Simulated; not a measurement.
Input for the program: R-wB97M-V/def2-TZVPPD on PH3 (SMILES P) with ghost functions. Files ending in .json are basis or fitting sets from the Basis Set Exchange.

Input for the program:
```yaml
crystal:
  periodic: [false, false, false]
  atoms:
    - {symbol: P, position_ang: [0.10379918, -0.20556272, 0.89615471]}
    - {symbol: H, position_ang: [0.19238662, -0.25240307, -0.51976337]}
    - {symbol: H, position_ang: [0.45155433, 1.16545593, 0.96856178]}
    - {symbol: H, position_ang: [1.43428912, -0.65060152, 1.09010239]}
basis:
  gaussian:
    orbitals: def2-TZVPPD.json
    ghost_atoms:
      - {symbol: C, position_ang: [-0.23257159, -0.14384427, 4.62569677]}
      - {symbol: F, position_ang: [0.85593891, 0.40497139, 3.95119913]}
      - {symbol: H, position_ang: [-0.91888854, -0.56333859, 3.89022122]}
      - {symbol: H, position_ang: [0.13069531, -0.92389779, 5.29548497]}
      - {symbol: H, position_ang: [-0.72235150, 0.64593688, 5.19615697]}
hamiltonian:
  xc: {name: wB97M-V}
scf: {lower_state_search: off}
```

Q: Predict the final total energy.

A: -343.1161 hartree.
